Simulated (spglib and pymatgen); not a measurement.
## K$_{3}$Mn$_{2}$F$_{7}$: one structure

```
CELL_PARAMETERS angstrom
     -2.08698     2.08698    10.73710
      2.08698    -2.08698    10.73710
      2.08698     2.08698   -10.73710
ATOMIC_POSITIONS crystal
  K  0.31507 0.31507 0.00000
  K  0.68493 0.68493 0.00000
  K  0.50000 0.50000 0.00000
  Mn 0.09827 0.09827 0.00000
  Mn 0.90173 0.90173 0.00000
  F  0.00000 0.00000 0.00000
  F  0.90378 0.40378 0.50000
  F  0.09622 0.59622 0.50000
  F  0.40378 0.90378 0.50000
  F  0.59622 0.09622 0.50000
  F  0.19546 0.19546 0.00000
  F  0.80454 0.80454 0.00000
```

Question: Compute the reciprocal basis b1, b2, b3 (a_i·b_j = 2π δ_ij).

Answer: rows in 1/Å:
```
0.0000  1.5053  0.2926
1.5053  0.0000  0.2926
1.5053  1.5053  0.0000
```

Zone volume 1.326 Å⁻³.

Question: Reduce the Γ-centred 12×12×12 Monkhorst–Pack mesh by symmetry and time reversal: how many points are left?

Answer: 163 of 1728.

Question: Give a standard band path and its points in this reciprocal basis.

Answer: This is not unique; one that fits is the path of Hinuma et al. (seekpath, lattice type tI2): Γ–X, X–P, P–N, N–Γ, Γ–M, M–S, S_0–Γ, X–R, G–M.

```tsv
point	k1	k2	k3
Γ	0.0000	0.0000	0.0000
X	0.0000	0.0000	0.5000
P	0.2500	0.2500	0.2500
N	0.0000	0.5000	0.0000
M	0.5000	0.5000	-0.5000
S	0.2594	0.7406	-0.2594
S_0	-0.2594	0.2594	0.2594
R	-0.0189	0.0189	0.5000
G	0.5000	0.5000	-0.0189
```

Structure: Materials Project mp-554144, relaxed with DFT. By spglib and pymatgen, symprec 0.01 Å.
